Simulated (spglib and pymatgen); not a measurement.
Given:

```
K3LiGe4
1.0
    7.71996     0.00000     0.00000
    0.00000     9.83993     0.00000
    0.00000     0.00000    12.39537
K Li Ge
12 4 16
Cartesian
  1.19891   2.45998   7.44106
  6.52105   7.37995   4.95431
  2.66107   7.37995   1.24338
  5.05889   2.45998  11.15199
  1.20177   0.54336   3.79100
  6.51819   9.29657   8.60437
  2.65821   9.29657   9.98868
  5.06175   0.54336   2.40669
  5.06175   4.37660   2.40669
  2.65821   5.46333   9.98868
  6.51819   5.46333   8.60437
  1.20177   4.37660   3.79100
  0.00000   0.00000   0.00000
  3.85998   0.00000   6.19768
  3.85998   4.91996   6.19768
  0.00000   4.91996   0.00000
  4.90982   2.45998   7.51023
  2.81014   7.37995   4.88514
  6.67012   7.37995   1.31255
  1.04984   2.45998  11.08282
  2.24612   1.20992   0.60527
  5.47384   8.63001  11.79010
  1.61386   8.63001   6.80295
  6.10610   1.20992   5.59242
  6.10610   3.71005   5.59242
  1.61386   6.12988   6.80295
  5.47384   6.12988  11.79010
  2.24612   3.71005   0.60527
  0.03960   2.45998   1.07480
  7.68036   7.37995  11.32057
  3.82038   7.37995   7.27249
  3.89958   2.45998   5.12288
```

### Question
Find the space group, the conventional cell and the occupied Wyckoff positions.

### Answer
Orthorhombic, point group mmm, Pearson symbol oP32; the primitive cell holds 32 atoms. Sites, in one of the equivalent choices of origin:

Space group Pnma (No. 62); a = 7.7200 Å, b = 9.8399 Å, c = 12.3954 Å, α = β = γ = 90.00°

| atom | site | symmetry | x | y | z |
|---|---|---|---|---|---|
| K | 4c | .m. | 0.1553 | 0.2500 | 0.6003 |
| K | 8d | 1 | 0.1557 | 0.0552 | 0.3058 |
| Li | 4a | -1 | 0.0000 | 0.0000 | 0.0000 |
| Ge | 4c | .m. | 0.1360 | 0.2500 | 0.8941 |
| Ge | 8d | 1 | 0.2909 | 0.1230 | 0.0488 |
| Ge | 4c | .m. | 0.0051 | 0.2500 | 0.0867 |

Structure: Materials Project mp-1211905, relaxed with DFT. (spglib and pymatgen; tolerance 0.01 Å.)
